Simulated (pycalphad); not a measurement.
# Freezing of Mg-Al-Cu alloys with rising Al

Computed with pycalphad from the COST 507 light-alloy database (1999), at 1 atm. These are 1990s assessments: newer ones move some temperatures and phases. Phase fractions are per mole of atoms.

Scheil-Gulliver runs (no diffusion in the solid, steps of 2 K) beside full equilibrium.

```json
[
 {"alloy": "Mg-6.94Al-0.68Cu (at.%)", "liquidus (K)": "879", "Scheil, half solid (K)": "849", "Scheil, 80 % solid (K)": "763", "Scheil, invariant end (K)": "698", "liquid left at that end": "0.08", "equilibrium solidus (K)": "742"},
 {"alloy": "Mg-9.25Al-0.68Cu (at.%)", "liquidus (K)": "866", "Scheil, half solid (K)": "826", "Scheil, 80 % solid (K)": "716", "Scheil, invariant end (K)": "698", "liquid left at that end": "0.15", "equilibrium solidus (K)": "725"},
 {"alloy": "Mg-18.5Al-0.68Cu (at.%)", "liquidus (K)": "?", "Scheil, half solid (K)": "?", "Scheil, 80 % solid (K)": "?", "Scheil, invariant end (K)": "698", "liquid left at that end": "?", "equilibrium solidus (K)": "?"}
]
```

Problem. What belongs in the gaps?

Solution. 
- Mg-18.5Al-0.68Cu (at.%), liquidus (K): 808
- Mg-18.5Al-0.68Cu (at.%), Scheil, half solid (K): 712
- Mg-18.5Al-0.68Cu (at.%), Scheil, 80 % solid (K): at the invariant end
- Mg-18.5Al-0.68Cu (at.%), liquid left at that end: 0.39
- Mg-18.5Al-0.68Cu (at.%), equilibrium solidus (K): 698
